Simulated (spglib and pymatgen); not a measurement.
Space group Fddd, origin choice 1 (No. 70); a = 5.655 Å, b = 9.867 Å, c = 11.222 Å, α = β = γ = 90.00°

```json
[
 {"atom": "Cr", "site": "16f", "symmetry": ".2.", "x": "0.0000", "y": "0.3454", "z": "0.0000"},
 {"atom": "Si", "site": "8a", "symmetry": "222", "x": "0.0000", "y": "0.0000", "z": "0.0000"},
 {"atom": "O", "site": "32h", "symmetry": "1", "x": "0.0821", "y": "0.1472", "z": "0.3266"}
]
```

**Question.** Which reflections appear in the electron diffraction pattern down [1 -1 0]?

**Answer.** one of each Friedel pair, out to 0.67 1/Å (kinematic intensities, thin crystal, no double diffraction; above 0.5 % of the strongest):

```json
[
 {"hkl": "113", "g (1/Å)": "0.336", "d (Å)": "2.975", "I (%)": "3.5"},
 {"hkl": "1 1 -3", "g (1/Å)": "0.336", "d (Å)": "2.975", "I (%)": "3.5"},
 {"hkl": "004", "g (1/Å)": "0.356", "d (Å)": "2.806", "I (%)": "100"},
 {"hkl": "220", "g (1/Å)": "0.408", "d (Å)": "2.453", "I (%)": "0.7"},
 {"hkl": "222", "g (1/Å)": "0.445", "d (Å)": "2.248", "I (%)": "19"},
 {"hkl": "2 2 -2", "g (1/Å)": "0.445", "d (Å)": "2.248", "I (%)": "19"},
 {"hkl": "115", "g (1/Å)": "0.490", "d (Å)": "2.041", "I (%)": "14"},
 {"hkl": "1 1 -5", "g (1/Å)": "0.490", "d (Å)": "2.041", "I (%)": "14"},
 {"hkl": "331", "g (1/Å)": "0.618", "d (Å)": "1.618", "I (%)": "39"},
 {"hkl": "3 3 -1", "g (1/Å)": "0.618", "d (Å)": "1.618", "I (%)": "39"},
 {"hkl": "117", "g (1/Å)": "0.656", "d (Å)": "1.524", "I (%)": "6.6"},
 {"hkl": "1 1 -7", "g (1/Å)": "0.656", "d (Å)": "1.524", "I (%)": "6.6"},
 {"hkl": "333", "g (1/Å)": "0.667", "d (Å)": "1.498", "I (%)": "23"},
 {"hkl": "3 3 -3", "g (1/Å)": "0.667", "d (Å)": "1.498", "I (%)": "23"},
 {"hkl": "226", "g (1/Å)": "0.672", "d (Å)": "1.487", "I (%)": "0.8"},
 {"hkl": "2 2 -6", "g (1/Å)": "0.672", "d (Å)": "1.487", "I (%)": "0.8"}
]
```

Structure: Materials Project mp-18800, relaxed with DFT. By spglib and pymatgen, symprec 0.01 Å.
